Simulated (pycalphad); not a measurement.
# Freezing of Ti-Fe alloys with rising Fe

Source of the numbers: pycalphad with the COST 507 light-alloy database (1999); pressure 1 atm. These are 1990s assessments: newer ones move some temperatures and phases. Amounts are mole fractions of atoms.

Scheil-Gulliver runs (no diffusion in the solid, steps of 4 K) beside full equilibrium.

```csv
alloy,liquidus (K),"Scheil, half solid (K)","Scheil, 80 % solid (K)","Scheil, invariant end (K)",liquid left at that end,equilibrium solidus (K)
Ti-4.981Fe (wt.%),[?],[?],[?],1349,[?],[?]
Ti-9.892Fe (wt.%),1780,1685,1524,1349,0.06,1604
Ti-14.73Fe (wt.%),1686,1565,1415,1349,0.11,1505
```

Q: What belongs in the gaps?

A: 
- Ti-4.981Fe (wt.%), liquidus (K): 1865
- Ti-4.981Fe (wt.%), Scheil, half solid (K): 1816
- Ti-4.981Fe (wt.%), Scheil, 80 % solid (K): 1707
- Ti-4.981Fe (wt.%), liquid left at that end: 0.02
- Ti-4.981Fe (wt.%), equilibrium solidus (K): 1737
